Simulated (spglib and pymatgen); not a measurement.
The cell below is in an arbitrary setting: basis, origin, orientation and order of atoms are not standard.

```
CELL_PARAMETERS angstrom
      8.19286     0.00000     4.15361
     12.28929    -7.09522    -4.15361
    -12.28929     7.09522     0.00000
ATOMIC_POSITIONS crystal
  Bi 0.92416 0.29174 0.71666
  Bi 0.92416 0.29174 0.04999
  Fe 0.92416 0.79174 0.88332
  Tm 0.53442 0.40200 0.49358
  Tm 0.15762 0.52520 0.85024
  Tm 0.15762 0.52520 0.61678
  Tm 0.70364 0.57122 0.05254
  Tm 0.45724 0.82482 0.68294
  Tm 0.53442 0.40200 0.10384
```

What is the symmetry of this crystal? Give space group, standard cell and sites.

Hexagonal, point group -6m2, Pearson symbol hP9; the primitive cell holds 9 atoms. Sites, in one of the equivalent choices of origin:

Space group P-62m (No. 189); a = 8.1929 Å, b = 8.1929 Å, c = 4.1536 Å, α = 90.00°, β = 90.00°, γ = 120.00°

```
atom  site  symmetry       x       y       z
----  ----  --------  ------  ------  ------
Tm      3g       m2m  0.7665  0.7665  0.5000
Tm      3f       m2m  0.0000  0.6103  0.0000
Fe      1a      -62m  0.0000  0.0000  0.0000
Bi      2d      -6..  0.3333  0.6667  0.5000
```

The structure is the DFT-relaxed one (GGA, GGA+U or r2SCAN) of Materials Project entry mp-1206935. Worked out with spglib and pymatgen to 0.01 Å.
